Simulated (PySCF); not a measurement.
NaH, SMILES [NaH]. Heavy atoms are numbered as in [NaH:1]. Hydrogens are named by the atom that carries them.

Geometry: B3LYP-D3(BJ)/def2-TZVPD.

Calculation: PySCF with CAM-B3LYP/def2-TZVPD.

Mulliken values depend strongly on the basis, most of all with diffuse functions as here. Atomic charges (e), one atom of each kind:

```tsv
atom	meta-Löwdin	Mulliken
Na1 (NaH)	0.42	0.47
H on Na1	-0.42	-0.47
```
